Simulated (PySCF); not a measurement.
Computed IR spectrum (relative IR intensity) of a molecule C₃H₆O₂Si. The structure is a stationary point at B3LYP-D3(BJ)/def2-SVP. Other conformers were not sampled. Method: B3LYP-D3(BJ)/def2-SVP in PySCF. Frequencies are harmonic and unscaled.

Lines under 2 % of the strongest are left out, and lines within 2 cm⁻¹ are merged.

ν (cm⁻¹): 91 (vw), 319 (vw), 373 (vw), 607 (w), 651 (w), 692 (w), 771 (m), 827 (m), 881 (m), 928 (s), 984 (s), 1098 (m), 1124 (vw), 1335 (vw), 1383 (vw), 1453 (vw), 1885 (vs), 2221 (m), 2229 (s), 3014 (w), 3036 (w), 3125 (w), 3134 (vw) (against the strongest line: vs over 80 %, s over 45 %, m over 15 %, w over 4 %, vw less)

Task: Which structure fits?
A. C[C@H]1O[SiH2]C1=O
B. C[Si@@H]1COC1=O
C. C=C1CO[SiH2]O1
D. O=C1CO[SiH2]C1

Result: A, C[C@H]1O[SiH2]C1=O
